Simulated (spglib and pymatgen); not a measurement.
Er2Ru2O7: cubic, a = 10.1644 Å, b = 10.1644 Å, c = 10.1644 Å, α = 90.00°, β = 90.00°, γ = 90.00°.

### Question
Compute d for (-1 0 1) and (011) and their interplanar angle.

### Answer
d(-1 0 1) = 7.187 Å, d(011) = 7.187 Å, angle between normals 60.0°; both lie in the zone [-1 1 -1].

### Question
Compute d for (-1 3 3) and (3 3 -2) and their interplanar angle.

### Answer
d(-1 3 3) = 2.332 Å, d(3 3 -2) = 2.167 Å, angle between normals 90.0°; both lie in the zone [-15 7 -12].

### Question
Give the spacings of the planes (1 2 -2) and (-1 0 3) and the angle between them.

### Answer
d(1 2 -2) = 3.388 Å, d(-1 0 3) = 3.214 Å, angle between normals 137.5°; both lie in the zone [6 -1 2].

Structure: Materials Project mp-30902, relaxed with DFT. Worked out with spglib and pymatgen to 0.01 Å.
